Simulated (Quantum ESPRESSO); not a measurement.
**YbRh: energy against a fixed spin moment**

It takes space group Pm-3m (No. 221, cubic). Conventional cell: a = 3.321 Å, b = 3.321 Å, c = 3.321 Å, α = 90.00°, β = 90.00°, γ = 90.00°. Nearest to Yb lie 8 Rh at 2.88 Å. Rh has 8 Yb at 2.88 Å nearest. Farther neighbours are not listed.

```
CELL_PARAMETERS angstrom
3.32075 0.00000 0.00000
0.00000 3.32075 0.00000
0.00000 0.00000 3.32075
ATOMIC_POSITIONS crystal
Yb 0.50000 0.50000 0.50000
Rh 0.00000 0.00000 0.00000
```

| Property | Result |
| --- | --- |
| method | PBE; plane waves with SSSP 1.3 efficiency PBE potentials, no spin-orbit coupling (and 1 further level or step) |
| program | Quantum ESPRESSO 7.5 |
| settings of one run | SSSP 1.3 efficiency PBE, cutoff 816.34 eV, 8×8×8 k-mesh, 29 bands, fermi-dirac occupations, smearing width 0.1 eV, collinear spin, SCF threshold 4.00e-9, starting moments 1 0 μB |
| cost | 9 runs, 7.2 min in all on 2 MPI ranks of Arm Neoverse V2, shared host (the runs of this entry) |
| notes | The run is spin-polarised, with a total moment of 0.35 μB a cell (absolute 0.37). Known weakness: open f shell state may not be lowest. The cell holds one seeded atom, so opposed orders, which may lie lower, cannot form in it. Open 4f shells have many stationary orbital fillings, so the state need not be the lowest, and spin-only moments miss the orbital part. Without a U the 4f states are treated as itinerant, which they seldom are. |
| moment of the free run | 0.35 μB a cell |
| energy at zero total moment | 3.15 meV a cell over the lowest |
| ΔE/ΔM² from the lowest point to 0.63 and to 0.16 μB | 256 and 56 meV/μB² |

At zero total moment the site moments vanish, so the 3.1 meV a cell is the energy of forming them. The points show one minimum alone.

[Logs and program files are shortened in this print: banners, set-up blocks, solver, clock and traceback lines can be left out without a mark of their own.]

[Logs are printed without paths, hosts, clocks, repeated set-up lines and the standing remarks that a program may print on its own settings, such as how far it seeks lower states.]

[Hosts, paths, dates, database ids (printed as entryN), source tags and the programs' standing remarks are cut or masked in the printed files.]

[Where a cell is said to come from a database of computed structures, the database is the Materials Project.]
